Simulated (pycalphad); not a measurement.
# Effect of Li content in Al-Li-Cu

CALPHAD calculation (pycalphad, COST 507 light-alloy database (1999)), 1 atm. These are 1990s assessments: newer ones move some temperatures and phases. Phase fractions are per mole of atoms.

```csv
alloy,liquidus (K),first solid,solidus (K),phases at 575 K
Al-1.342Li-4.065Cu (wt.%),___,fcc,___,___
Al-2.053Li-4.146Cu (wt.%),919,fcc,817,"fcc 0.85, ALCULI_T2 0.15"
Al-2.793Li-4.229Cu (wt.%),915,fcc,819,"fcc 0.81, ALCULI_T2 0.15, ALLI 0.03"
Al-4.366Li-4.407Cu (wt.%),901,fcc,839,"fcc 0.69, ALLI 0.16, ALCULI_T2 0.15"
Al-6.076Li-4.6Cu (wt.%),880,fcc,839,"fcc 0.57, ALLI 0.28, ALCULI_T2 0.15"
```

Fill in the missing entries.


- Al-1.342Li-4.065Cu (wt.%), liquidus (K): 922
- Al-1.342Li-4.065Cu (wt.%), solidus (K): 811
- Al-1.342Li-4.065Cu (wt.%), phases at 575 K: fcc 0.90, ALCULI_T2 0.06, ALCULI_T1 0.04

Database names, with the compositions (at.%) that they take in these runs: ALCULI_T1: Al 50 Li 25 Cu 25; ALCULI_T2: Al 57 Li 32 Cu 11; ALLI: Al 53 Li 46.
